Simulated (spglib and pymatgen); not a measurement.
This cell was written in a non-standard basis with a shifted origin.

```
CELL_PARAMETERS angstrom
    -10.60660    16.24720    -0.94182
     -6.60111    -4.24286     1.14742
     10.58927    -8.43679     2.31670
ATOMIC_POSITIONS crystal
  Nb 0.24858 0.86312 0.84984
  Nb 0.43854 0.45810 0.63478
  Nb 0.84356 0.86312 0.03980
  Nb 0.49858 0.26814 0.84984
  Nb 0.65360 0.26814 0.25486
  Nb 0.09356 0.86312 0.03980
  Nb 0.84356 0.45810 0.03980
  Nb 0.24858 0.26814 0.84984
  Nb 0.68854 0.45810 0.63478
  Nb 0.49858 0.86312 0.84984
  Nb 0.90360 0.26814 0.25486
  Nb 0.09356 0.45810 0.03980
  Ni 0.79309 0.86312 0.77418
  Ni 0.54905 0.86312 0.11546
  Ni 0.54905 0.53376 0.11546
  Ni 0.20777 0.19248 0.10354
  Ni 0.79309 0.19248 0.77418
  Ni 0.13437 0.53376 0.78610
  Ni 0.46373 0.86312 0.44482
  Ni 0.87841 0.86312 0.44482
  Si 0.67107 0.86312 0.44482
  Si 0.17107 0.86312 0.94482
  Si 0.17107 0.36312 0.94482
  Si 0.17107 0.36312 0.44482
```

Problem. Determine the space group and list the independent atoms.

Solution. Cubic, point group m-3m, Pearson symbol cF96; the primitive cell holds 24 atoms. Sites, in one of the equivalent choices of origin:

Space group Fd-3m, origin choice 1 (No. 227); a = b = c = 11.215 Å, α = β = γ = 90.00°

```tsv
atom	site	symmetry	x	y	z
Nb	48f	2.mm	0.0000	0.0000	0.2025
Si	16d	.-3m	0.6250	0.6250	0.6250
Ni	32e	.3m	0.4177	0.4177	0.4177
```

Structure: Materials Project mp-540747, relaxed with DFT. Worked out with spglib and pymatgen to 0.01 Å.
